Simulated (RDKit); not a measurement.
Input for RDKit: UFF on C2H6BBr (SMILES CCBBr), a point of a torsion scan.

```python
from rdkit import Chem
from rdkit.Chem import AllChem, rdDetermineBonds

blocks = [
'''10

C    -0.91448197    0.76388181   -0.09444101
C    -0.22143033   -0.61118221   -0.09669999
B     1.28273867   -0.54209361    0.37510849
Br    2.49421800    0.50789686   -0.57305558
H    -0.94511880    1.17309427    0.91369287
H    -1.93573936    0.67398406   -0.45754183
H    -0.38375844    1.46653454   -0.73441504
H    -0.26332618   -0.99237044   -1.12375718
H    -0.81244616   -1.29788122    0.51349841
H     1.69132854   -1.13590705    1.30005923
''',
]
mol = None
for b in blocks:
    f = Chem.MolFromXYZBlock(b)
    rdDetermineBonds.DetermineBonds(f, charge=0)
    mol = f if mol is None else Chem.CombineMols(mol, f)
Chem.SanitizeMol(mol)
print(Chem.MolToSmiles(Chem.RemoveHs(mol)))
ff = AllChem.UFFGetMoleculeForceField(mol, vdwThresh=100.0, ignoreInterfragInteractions=False)
e = ff.CalcEnergy()
print(f'UFF energy {e:.6f} kcal/mol')
```

Output:

```
CCBBr
UFF energy 5.718372 kcal/mol
```

The run finished.

Cost: about 0.010 core-seconds (a rough figure).
